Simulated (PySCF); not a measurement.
Gas-phase reaction: GeH2F2 + F2 → GeF2 + 2 HF

Computed with PySCF and rigid-rotor harmonic-oscillator thermochemistry at 1 bar. † marks an energy on the PBE0/def2-TZVP geometry and frequencies; other levels use their own. MP2 and CCSD(T) freeze the core. 6-31G* has spherical d functions here. All species are closed-shell singlets. B3LYP is the form with VWN-RPA correlation. Ge: all electrons, no relativistic terms. GeH2F2: computed as isolated molecules; such fragments, hydroxides, amides, oligomers or adducts are transient or little studied in the gas. MP2 isn't extrapolated to the basis-set limit. CCSD(T) isn't extrapolated to the basis-set limit.

| level | ΔH°(298 K), kJ |
|---|---|
| B3LYP/6-31G* | -408 |
| B3LYP/def2-TZVP† | ? |
| BLYP/def2-TZVP† | ? |
| CCSD(T)/def2-SVP† | -453 |
| CCSD(T)/def2-TZVPP† | -487 |
| HF/6-31G* | -451 |
| MP2/def2-SVP† | ? |
| MP2/def2-TZVPP† | ? |
| PBE0/def2-SVP† | -445 |

**Question.** Complete the blanks.

**Answer.** 
- B3LYP/def2-TZVP†, ΔH°(298 K), kJ: -497
- BLYP/def2-TZVP†, ΔH°(298 K), kJ: -491
- MP2/def2-SVP†, ΔH°(298 K), kJ: -474
- MP2/def2-TZVPP†, ΔH°(298 K), kJ: -516
